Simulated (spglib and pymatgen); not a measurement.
Simulated powder pattern, Fe Kα, λ = 1.93735 Å (kinematic, ideal powder, no thermal factors, no anomalous dispersion; the 14 strongest lines at most, above 1 %, up to 2θ = 90°):

```csv
2θ (°),I/Imax (%)
29.28,21
29.51,15
32.88,25
40.48,17
42.05,100
43.26,40
53.23,10
60.73,15
61.24,14
62.83,15
68.83,20
77.91,12
78.51,21
84.16,11
```

Question: Which structure gives this pattern?
A. HoVO3, Pnma (No. 62), a = 5.6539 Å, b = 7.5252 Å, c = 5.2326 Å, α = β = γ = 90.00°
B. FeBiO3, Pnma (No. 62), a = 5.6764 Å, b = 7.7967 Å, c = 5.4363 Å, α = β = γ = 90.00°
C. HoFeO3, Pnma (No. 62), a = 5.6006 Å, b = 7.6068 Å, c = 5.2564 Å, α = β = γ = 90.00°
D. Ho4Zr3O12, P-1 (No. 2), a = 6.2998 Å, b = 6.3427 Å, c = 6.5059 Å, α = 99.84°, β = 98.63°, γ = 99.57°

Answer: C, HoFeO3, Pnma (No. 62), a = 5.6006 Å, b = 7.6068 Å, c = 5.2564 Å, α = β = γ = 90.00°

Other candidates: Ho4Zr3O12, DFT-relaxed, Materials Project mp-1224122; FeBiO3, DFT-relaxed, Materials Project mp-645159; HoVO3, DFT-relaxed, Materials Project mp-19024.

The structure is the DFT-relaxed one (GGA, GGA+U or r2SCAN) of Materials Project entry mp-19785. Analysis: spglib and pymatgen, 0.01 Å.
